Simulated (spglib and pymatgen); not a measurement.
Space group P4/ncc, origin choice 1 (No. 130); a = 6.931 Å, b = 6.931 Å, c = 5.692 Å, α = 90.00°, β = 90.00°, γ = 90.00°

```tsv
atom	site	symmetry	x	y	z
Zr	8f	..2	0.1614	0.1614	0.2500
Co	4c	4..	0.0000	0.5000	0.0097
H	4b	-4..	0.0000	0.0000	0.0000
H	16g	1	0.2136	0.4161	0.0720
```

All H atoms are moved by 0.15 Å along [110], the rest is kept.

### Question
What space group results, and how do the sites split?

### Answer
Orthorhombic, point group mm2 (order 4, from 16), Pearson symbol oS64. (No energy is implied.) Sites in one of the equivalent settings:

Space group Aea2 (No. 41); a = 5.692 Å, b = c = 9.802 Å, α = β = γ = 90.00°

```
atom  site  symmetry       x       y       z
----  ----  --------  ------  ------  ------
Zr      8b         1  0.0000  0.3386  0.0000
Zr      4a       ..2  0.0000  0.0000  0.1614
Zr      4a       ..2  0.0000  0.0000  0.8386
Co      8b         1  0.2403  0.2500  0.2500
H       8b         1  0.2500  0.0000  0.0153
H       8b         1  0.1780  0.1852  0.1165
H       8b         1  0.1780  0.3988  0.2005
H       8b         1  0.1780  0.3148  0.4141
H       8b         1  0.1780  0.1012  0.3301
```

The structure is the DFT-relaxed one (GGA, GGA+U or r2SCAN) of Materials Project entry mp-643923. By spglib and pymatgen, symprec 0.01 Å.
